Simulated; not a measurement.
The program is run on FeO (I4/mmm, 4 atoms in the cell), and the run fails. The aim is a self-consistent single point with DFT, LDA (PW92), plane waves, default PAW files made with PBE.

Cell that was meant: a = 3.0780 Å, b = 3.0780 Å, c = 5.2563 Å, α = 102.67°, β = 102.67°, γ = 62.73°.

Part of the input:

Input for the program:
```yaml
crystal:
  lattice:
    - [1.390765, -0.847797, 0.000000]
    - [1.390765, 0.847797, 0.000000]
    - [-0.714298, 0.000000, 2.688250]
  atoms:
    - { symbol: Fe, position: [0.500000, 0.500000, 0.500000], spin: 4.0 }
    - { symbol: Fe, position: [0.000000, 0.000000, 0.000000], spin: 4.0 }
    - { symbol: O, position: [0.750000, 0.750000, 0.250000] }
    - { symbol: O, position: [0.250000, 0.250000, 0.750000] }
kpoints:
  mp_grid:
    grid: [10, 10, 5]
```

The program printed (abridged):

```
SCF iter   1: F=—  HF=-9407.031357 eV  |F-HF|=—  |Δ(HF+E_count)|=         —  Δρ=1.28e0 (↑8.95e-1 ↓1.28e0)  dr2=3.19e1  dr2_m=4.41e1  M=0.179 μB ∫|m|=0.292 μB  β_m=0.30  ethr=3.10e-3  ⟨swp⟩=1.8  Hψ=37027  notcnv=0  defer=2
Mixer restart at iter 1: flushing history
all-band conjugate gradients solve this SCF's bands
preconditioner: auto → none
   [... lines left out ...]
SCF iter  10: F=—  HF=-9667.744057 eV  |F-HF|=—  |Δ(HF+E_count)|=   3.06e-5  Δρ=1.10e-5 (↑7.56e-6 ↓1.10e-5)  dr2=7.02e-9  dr2_m=4.00e-10  M=-0.000 μB ∫|m|=0.000 μB  β_m=0.88  ethr=2.39e-9  ⟨swp⟩=4.4  Hψ=22792  notcnv=0  defer=983
SCF iter  11: F=-9667.744057 eV  HF=-9667.744057 eV  |F-HF|=9.82e-11  |Δ(HF+E_count)|=   6.02e-8  Δρ=1.09e-6 (↑8.92e-7 ↓1.09e-6)  dr2=5.40e-11  dr2_m=3.93e-12  M=-0.000 μB ∫|m|=0.000 μB  ethr=1.60e-11  ⟨swp⟩=15.6  Hψ=76757  notcnv=0
Error: refused after 11 iterations: one_centre_occupation = 2.83e0 (threshold 2.00e0); read on the Fe atom at site 1 (counted from 0), in its partial waves of l = 1. The loop had accepted its state. The figure is how many electrons the atom's PAW partial-wave expansion lays in one spin orbital inside its sphere. Of a state that the partial waves describe, at an atom whose sphere does not reach far into another's, it is at most what a level can hold: about one, and more with the corrected tetrahedra; the threshold leaves room over one. Most likely the run has filled a ghost state, a level that the dataset's projectors bind and the atom lacks (a dataset that is sound under one [...]
```

### Question
What is wrong, and how is it fixed?

### Answer
The fault is this: lattice multiplied by the bohr radius once too often. 1 bohr is 0.529 Å, so a mix-up scales every length by 1.89 or 0.529 and the volume by 6.75 or 0.148. To fix it, give the lengths in the unit that the key or card expects. The run ended without a result after 11 iterations.

An input that runs soundly differs in these lines (not the only fix; some lines may just follow from the change or write a value another way):
```diff
-    - [1.390765, -0.847797, 0.000000]
-    - [1.390765, 0.847797, 0.000000]
-    - [-0.714298, 0.000000, 2.688250]
+    - [2.628165, -1.602105, 0.000000]
+    - [2.628165, 1.602105, 0.000000]
+    - [-1.349828, 0.000000, 5.080056]
```

With that input, the run converged in 12 iterations: free energy E − TS (on the zero of these files) -9948.0239 eV; Fermi level (on the code's own zero) 12.91 eV; pressure -22.33 GPa; size of the cell's spin moment 7.98 μB (DFT, LDA (PW92), plane waves, default PAW files made with PBE).

On the sound input: the starting cell comes from a database of computed structures (which also holds hypothetical and non-ambient phases and stackings), without a prior relaxation at this level. The magnetic order is the one reached from the typed start; others were not searched systematically. The program warned that, by what it read of turns of the moments, another magnetic order lies lower. With a pressure of about -22 GPa the cell is away from its equilibrium volume at this level. The program's pressure includes its estimate of the finite-basis (Pulay) stress. Without the estimate this run gives -23.19 GPa.
